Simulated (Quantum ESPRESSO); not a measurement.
## How field gradients follow strain in Cs2LiBiBr6 (Fm-3m)

```
CELL_PARAMETERS angstrom
      0.00000     5.67284     5.67284
      5.67284     0.00000     5.67284
      5.67284     5.67284     0.00000
ATOMIC_POSITIONS crystal
  Cs 0.75000 0.75000 0.75000
  Cs 0.25000 0.25000 0.25000
  Li 0.50000 0.50000 0.50000
  Bi 0.00000 0.00000 0.00000
  Br 0.74635 0.25365 0.25365
  Br 0.25365 0.74635 0.74635
  Br 0.25365 0.74635 0.25365
  Br 0.74635 0.25365 0.74635
  Br 0.25365 0.25365 0.74635
  Br 0.74635 0.74635 0.25365
```
The cell was made here from a computed Materials Project entry: atoms relaxed in the unchanged cell (PBE without dispersion, pw.x of a modified build of Quantum ESPRESSO, symmetry kept). The parent is Cs2LiBiBr6 in Fm-3m; whether this form has been observed was not checked. Stability against distortions was not tested.

The last row's change in full: strained by +2 % along the cube axis and by -1 % across it, atoms relaxed (PBE, pw.x of Quantum ESPRESSO); the other rows go along the same path.

Method: field gradients by a PBE PAW density (pw.x of Quantum ESPRESSO, JTH datasets) with the all-electron reconstruction of Petrilli and co-workers, 20 Ha, k-mesh 4×4×4 through Γ. Values are those of the named site's first atom. Cores are frozen. Against all-electron runs on small test molecules, this scheme's |Vzz| missed by +6 % on Li, −5 % on Br. Cs, Bi had no test against all-electron runs. Spin–orbit coupling is left out, a limit on Cs, Bi. The structure is static (0 K, no zero-point motion).

Unchanged cell: Vzz Cs (a.u.) = 0.000, Vzz Li (a.u.) = 0.000, Vzz Bi (a.u.) = 0.000, Vzz Br1 (a.u.) = 2.504, Vzz Br2 (a.u.) = 2.504.

Question: How do these values move along the path (axial strain (%): -2, +2)?

Answer: 
```csv
axial strain (%),Vzz Cs (a.u.),Vzz Li (a.u.),Vzz Bi (a.u.),Vzz Br1 (a.u.),Vzz Br2 (a.u.)
-2,-0.007,-0.005,0.157,2.481,2.535
0,0.000,0.000,0.000,2.504,2.504
+2,0.013,0.004,-0.111,2.521,2.461
```

As single numbers, gradients under 0.02 a.u. lie near what cutoff and mesh leave (some 0.003 a.u. in our sweeps); these rows share cutoff and mesh counts, so their differences are steadier.
